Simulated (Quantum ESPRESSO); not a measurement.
# 2H-WS2 on 2H-MoSe2, AA' stacking: a series in the field along the normal, part 2 of 4

Wanted: a table for 2H-WS2 on 2H-MoSe2, AA' stacking against the field along the normal, and what can be fitted to it.

Quantum ESPRESSO 7.5; plane-wave DFT, PBE, GBRV ultrasoft pseudopotentials.

So far. Step 2 (Relaxing cell and ions of the reference):  The last row is no step: it is a fresh SCF in the final cell with a new plane-wave basis, +1 meV from the row before.

## Step 3: SCF with pw.x, 0 V/Å

The self-consistent run of this member.

Level of this step: plane-wave DFT, PBE, GBRV ultrasoft pseudopotentials (Quantum ESPRESSO 7.5).

m0.scf.in reads:

```
&control
  prefix = 'm0.scf'
  outdir = './out'
  pseudo_dir = './pseudo'
  calculation = 'scf'
  tprnfor = .true.
  tefield = .true.
  dipfield = .true.
/
&system
  ibrav = 0
  nat = 6
  ntyp = 4
  ecutwfc = 40
  ecutrho = 200
  occupations = 'smearing'
  smearing = 'fd'
  degauss = 0.002
  edir = 3
  emaxpos = 0.97
  eopreg = 0.04
  eamp = 0.0
  nbnd = 32
/
&electrons
  conv_thr = 1e-09
  mixing_beta = 0.4
  electron_maxstep = 120
  mixing_mode = 'plain'
/
ATOMIC_SPECIES
  Se  78.9710  se_pbe_v1.uspp.F.UPF
  Mo  95.9500  mo_pbe_v1.uspp.F.UPF
  S   32.0600  s_pbe_v1.4.uspp.F.UPF
  W   183.8400  w_pbe_v1.2.uspp.F.UPF
CELL_PARAMETERS angstrom
  3.21569153300000 0.00000000000000 0.00000000000000
  -1.60784576700000 2.78487055800000 0.00000000000000
  0.00000000000000 0.00000000000000 27.20668390600000
ATOMIC_POSITIONS crystal
  Se  0.333333333300 0.666666666700 0.322398662700
  Mo  0.000000000000 0.000000000000 0.384819329400
  Se  0.333333333300 0.666666666700 0.447220390900
  S   0.000000000000 0.000000000000 0.558977749900
  W   0.333333333300 0.666666666700 0.616197366000
  S   0.000000000000 0.000000000000 0.673443292700
K_POINTS automatic
  12 12 1 0 0 0
```

Command:

```sh
> OMP_NUM_THREADS=1 mpirun -n 4 pw.x -nk 4 -in m0.scf.in > m0.scf.out
```

Log:

```text
[banner, memory and clock lines left out]
Program PWSCF v.7.5 starts
[citation notice left out]

[...]
bravais-lattice index     =            0
     lattice parameter (alat)  =       6.0768  a.u.
     unit-cell volume          =    1644.1885 (a.u.)^3
     number of atoms/cell      =            6
     number of atomic types    =            4
     number of electrons       =        52.00
     number of Kohn-Sham states=           32
     kinetic-energy cutoff     =      40.0000  Ry
     charge density cutoff     =     200.0000  Ry
     scf convergence threshold =      1.0E-09
     mixing beta               =       0.4000
     number of iterations used =            8  plain     mixing
     Exchange-correlation= SLA  PW   PBE  PBE
                           (   1   4   3   4   0   0   0)

[...]
PseudoPot. # 1 for Se read from file:
     ./pseudo/se_pbe_v1.uspp.F.UPF
     Pseudo is Ultrasoft + core correction, Zval =  6.0
     Generated by new atomic code, or converted to UPF format
     Using radial grid of  877 points,  6 beta functions with:
                l(1) =   0
                l(2) =   0
                l(3) =   1
                l(4) =   1
                l(5) =   2
                l(6) =   2
     Q(r) pseudized with  8 coefficients,  rinner =    1.300   1.300   1.300
                                                       1.300   1.300

     PseudoPot. # 2 for Mo read from file:
     ./pseudo/mo_pbe_v1.uspp.F.UPF
     Pseudo is Ultrasoft + core correction, Zval = 14.0
     Generated by new atomic code, or converted to UPF format
     Using radial grid of  889 points,  6 beta functions with:
                l(1) =   0
                l(2) =   0
                l(3) =   1
                l(4) =   1
                l(5) =   2
                l(6) =   2
     Q(r) pseudized with  6 coefficients,  rinner =    1.000   1.000   1.000
                                                       1.000   1.000

     PseudoPot. # 3 for S  read from file:
     ./pseudo/s_pbe_v1.4.uspp.F.UPF
     Pseudo is Ultrasoft + core correction, Zval =  6.0
     Generated by new atomic code, or converted to UPF format
     Using radial grid of  907 points,  6 beta functions with:
                l(1) =   0
                l(2) =   0
                l(3) =   1
                l(4) =   1
                l(5) =   2
                l(6) =   2
     Q(r) pseudized with  8 coefficients,  rinner =    1.300   1.300   1.300
                                                       1.300   1.300

     PseudoPot. # 4 for W  read from file:
     ./pseudo/w_pbe_v1.2.uspp.F.UPF
     Pseudo is Ultrasoft + core correction, Zval = 14.0
     Generated by new atomic code, or converted to UPF format
     Using radial grid of  923 points,  8 beta functions with:
                l(1) =   0
                l(2) =   0
                l(3) =   0
                l(4) =   1
                l(5) =   1
                l(6) =   2
                l(7) =   2
                l(8) =   3
     Q(r) pseudized with  6 coefficients,  rinner =    1.350   1.350   1.350
                                                       1.350   1.350   1.350
                                                       1.350

     atomic species   valence    mass     pseudopotential
     Se                6.00    78.97100     Se( 1.00)
     Mo               14.00    95.95000     Mo( 1.00)
     S                 6.00    32.06000     S ( 1.00)
     W                14.00   183.84000     W ( 1.00)

     No symmetry found

[...]
number of k points=    74  Fermi-Dirac smearing, width (Ry)=  0.0020
[...]
Dense  grid:    78681 G-vectors     FFT dimensions: (  27,  27, 240)

     Smooth grid:    56235 G-vectors     FFT dimensions: (  25,  25, 216)

     Initial potential from superposition of free atoms

     starting charge      51.8984, renormalised to      52.0000

     negative rho (up, down):  6.755E-02 0.000E+00

     Adding external electric field

     Computed dipole along edir(3) :
        Dipole                0.5913 Ry au,          1.5028 Debye
        Dipole field          0.0045 Ry au,

        Potential amp.       -0.4461 Ry
        Total length         49.3567 bohr

     Starting wfcs are   42 randomized atomic wfcs

     per-process dynamical memory:   131.9 Mb

     Self-consistent Calculation

     iteration #  1     ecut=    40.00 Ry     beta= 0.40
     Davidson diagonalization with overlap
     ethr =  1.00E-02,  avg # of iterations =  2.4

     negative rho (up, down):  7.044E-02 0.000E+00

     Adding external electric field

     Computed dipole along edir(3) :
        Dipole              -18.8614 Ry au,        -47.9408 Debye
        Dipole field         -0.1442 Ry au,

        Potential amp.       14.2301 Ry
        Total length         49.3567 bohr

     total energy              =    -400.08689293 Ry
     estimated scf accuracy    <      54.08290772 Ry

     iteration #  2     ecut=    40.00 Ry     beta= 0.40
[...]
c_bands:  2 eigenvalues not converged
     c_bands:  3 eigenvalues not converged
     c_bands:  4 eigenvalues not converged
     c_bands:  2 eigenvalues not converged
     c_bands:  4 eigenvalues not converged
     c_bands:  1 eigenvalues not converged
     c_bands:  3 eigenvalues not converged
     c_bands:  1 eigenvalues not converged
     c_bands:  1 eigenvalues not converged
     c_bands:  1 eigenvalues not converged
     c_bands:  3 eigenvalues not converged
[...]
negative rho (up, down):  6.716E-02 0.000E+00

[...]
Dipole                0.4857 Ry au,          1.2346 Debye
[...]
total energy              =    -362.48350069 Ry
     estimated scf accuracy    <    6877.34242780 Ry

     iteration #  3     ecut=    40.00 Ry     beta= 0.40
[...]
negative rho (up, down):  6.588E-02 0.000E+00

[...]
Dipole                0.6794 Ry au,          1.7269 Debye
[...]
total energy              =    -400.53372441 Ry
     estimated scf accuracy    <    2165.88426190 Ry

     iteration #  4     ecut=    40.00 Ry     beta= 0.40
[...]
negative rho (up, down):  6.721E-02 0.000E+00

[...]
Dipole                1.0101 Ry au,          2.5674 Debye
[...]
total energy              =    -433.19784605 Ry
     estimated scf accuracy    <     126.48672948 Ry

     iteration #  5     ecut=    40.00 Ry     beta= 0.40
[...]
negative rho (up, down):  6.750E-02 0.000E+00

[...]
Dipole                0.6582 Ry au,          1.6731 Debye
[...]
total energy              =    -434.08056946 Ry
     estimated scf accuracy    <       6.07740008 Ry

     iteration #  6     ecut=    40.00 Ry     beta= 0.40
[...]
negative rho (up, down):  6.757E-02 0.000E+00

[...]
Dipole                0.6204 Ry au,          1.5770 Debye
[...]
total energy              =    -434.17250469 Ry
     estimated scf accuracy    <       0.65686291 Ry

[...]
iteration # 23     ecut=    40.00 Ry     beta= 0.40
[...]
negative rho (up, down):  7.054E-02 0.000E+00

[...]
Dipole               -0.0053 Ry au,         -0.0134 Debye
[...]
total energy              =    -434.19895094 Ry
     estimated scf accuracy    <       0.00000010 Ry

     iteration # 24     ecut=    40.00 Ry     beta= 0.40
[...]
negative rho (up, down):  7.054E-02 0.000E+00

[...]
Dipole               -0.0054 Ry au,         -0.0136 Debye
[...]
total energy              =    -434.19895096 Ry
     estimated scf accuracy    <          7.1E-09 Ry

     iteration # 25     ecut=    40.00 Ry     beta= 0.40
[...]
negative rho (up, down):  7.054E-02 0.000E+00

[...]
Dipole               -0.0054 Ry au,         -0.0137 Debye
[...]
total energy              =    -434.19895096 Ry
     estimated scf accuracy    <          2.4E-09 Ry

     iteration # 26     ecut=    40.00 Ry     beta= 0.40
[...]
negative rho (up, down):  7.054E-02 0.000E+00

[...]
Dipole               -0.0053 Ry au,         -0.0135 Debye
[...]
End of self-consistent calculation

          k = 0.0000 0.0000 0.0000 (  6931 PWs)   bands (ev):

   -72.2778 -58.4863 -36.4902 -36.3711 -36.3711 -32.6898 -32.4182 -32.4182
   -12.8963 -12.2161 -11.3498 -11.1204  -4.5471  -3.3303  -1.1236  -1.1236
    -0.6210   0.0925   0.0925   0.3164   0.3164   0.5557   1.3486   1.3486
     1.6069   2.3308   4.5987   4.5987   4.7823   4.7823   5.4022   5.4022

          k = 0.0000 0.0962 0.0000 (  6991 PWs)   bands (ev):

   -72.2768 -58.4842 -36.4870 -36.3920 -36.3761 -32.6851 -32.4408 -32.4233
   -12.7867 -12.1108 -11.2961 -11.0728  -4.4176  -3.2040  -1.4114  -1.0167
    -0.8696  -0.0814  -0.0794   0.0502   0.4227   0.5545   1.1772   1.3928
     1.6066   2.1955   4.5164   4.5920   4.6786   4.8090   5.0938   5.1468

[...]
the Fermi energy is     2.8628 ev

!    total energy              =    -434.19895096 Ry
     estimated scf accuracy    <          4.1E-10 Ry
     smearing contrib. (-TS)   =      -0.00000000 Ry
     internal energy E=F+TS    =    -434.19895096 Ry

     The total energy is F=E-TS. E is the sum of the following terms:
     one-electron contribution =   -3113.92825234 Ry
     hartree contribution      =    1562.61930071 Ry
     xc contribution           =    -137.08386968 Ry
     ewald contribution        =    1254.19387014 Ry
     electric field correction =       0.00000022 Ry

     convergence has been achieved in  26 iterations

     negative rho (up, down):  7.054E-02 0.000E+00

     Forces acting on atoms (cartesian axes, Ry/au):

     atom    1 type  1   force =     0.00000003    0.00000004   -0.00509988
     atom    2 type  2   force =     0.00000003   -0.00000005   -0.00217806
     atom    3 type  1   force =     0.00000000   -0.00000003    0.00002544
     atom    4 type  3   force =     0.00000004   -0.00000000    0.00033201
     atom    5 type  4   force =    -0.00000009    0.00000007    0.00280140
     atom    6 type  3   force =    -0.00000001   -0.00000002    0.00411910

     Total force =     0.007462     Total SCF correction =     0.000107

[...]
```

Wall time 8.3 min (4 MPI ranks of Arm Neoverse N1, shared host); peak memory 1.1 GiB.

Read from the output:

| Property | Result |
| --- | --- |
| free energy | -5907.5777 eV |
| Fermi energy | 2.863 eV |
| dipole along the normal | -0.002811 e·Å |
| valence top, on the run's zero | 2.331 eV |
| conduction bottom, on the run's zero | 3.472 eV |
| gap by band count | 1.141 eV |

## Step 4: Potential by pp.x, 0 V/Å

plot_num = 11 writes the bare and Hartree potential, from which vacuum levels or, in a crystal, the mean potential are read.

m0.pot.in reads:

```
&inputpp
  prefix = 'm0.scf'
  outdir = './out'
  filplot = 'm0.pot.dat'
  plot_num = 11
/
```

Command:

```sh
> OMP_NUM_THREADS=1 mpirun -n 4 pp.x -in m0.pot.in > m0.pot.out
```

Log:

```text
[banner, memory and clock lines left out]
Program POST-PROC v.7.5 starts

          URL

     ./out/m0.scf.save/

     IMPORTANT: XC functional enforced from input :
     Exchange-correlation= PBE
                           (   1   4   3   4   0   0   0)
     Any further DFT definition will be discarded
     Please, verify this is what you really want

     negative rho (up, down):  7.054E-02 0.000E+00

     Adding external electric field

     Computed dipole along edir(3) :
        Dipole               -0.0053 Ry au,         -0.0135 Debye
        Dipole field         -0.0000 Ry au,

        Potential amp.        0.0040 Ry
        Total length         49.3567 bohr

     Calling punch_plot, plot_num =  11

     Adding external electric field

     Computed dipole along edir(3) :
        Dipole               -0.0053 Ry au,         -0.0135 Debye
        Dipole field         -0.0000 Ry au,

        Potential amp.        0.0040 Ry
        Total length         49.3567 bohr

     Writing data to file  m0.pot.dat
     Message from routine chdens:
     namelist plot not found or invalid, exiting
```

Wall time 2 s (4 MPI ranks); peak memory 0.23 GiB; 7.8 s of CPU time.

This step gave:

| Item | Value |
| --- | --- |
| slope of the potential above | 3.89e-5 eV/Å |
| upper vacuum line continued to the top atoms, over the valence top | 5.229 eV |
| slope of the potential below | -4.47e-5 eV/Å |
| lower vacuum line continued to the bottom atoms, over the valence top | 5.172 eV |
| vacuum level at the upper face over the valence top of the mesh | 5.229 eV |
| vacuum level at the lower face over the valence top of the mesh | 5.173 eV |

The potential energy, planar mean oscillates, so the rows of the table below give means over windows of 1 Å about each position, cut where the curve ends. Its maxima inside the range that stand out by 2 % of the span (Å: eV): 9.5: -5.05, 11.3: -5.03, 13.7: 4.21, 15.9: -6.76, 17.6: -6.77. Its minima: 8.7: -17.1, 10.4: -26.3, 12.1: -17.2, 15.2: -13.6, 16.8: -12.5, 18.3: -13.6.

Electrostatic potential energy of an electron, with the sawtooth; zero at the highest filled level of the SCF mesh. The potential energy, planar mean by z; means over each step:

| z (Å) | potential energy, planar mean (eV) |
| --- | --- |
| 0 | 5.18 |
| 1 | 5.17 |
| 2 | 5.17 |
| 3 | 5.17 |
| 4 | 5.17 |
| 5 | 5.17 |
| 6 | 5.15 |
| 7 | 4.76 |
| 8 | -2.23 |
| 9 | -12.9 |
| 10 | -14.9 |
| 11 | -13.7 |
| 12 | -13.3 |
| 13 | -1.30 |
| 14 | 3.23 |
| 15 | -9.28 |
| 16 | -8.77 |
| 17 | -10.8 |
| 18 | -10.4 |
| 19 | -2.10 |
| 20 | 4.85 |
| 21 | 5.21 |
| 22 | 5.23 |
| 23 | 5.23 |
| 24 | 5.23 |
| 25 | 5.23 |
| 26 | 5.23 |
| 27 | 5.21 |

(Part 2 of 4 ends here.)

[Logs are printed without paths, hosts, clocks, repeated set-up lines and the standing remarks that a program may print on its own settings, such as how far it seeks lower states.]

[Hosts, paths, dates, database ids (printed as entryN), source tags and the programs' standing remarks are cut or masked in the printed files.]

[Maps of the electrostatic potential energy from the unnamed code leave out the sawtooth potential of an applied field or a dipole correction, so their vacuum need not be flat; planar profiles and work functions include it.]
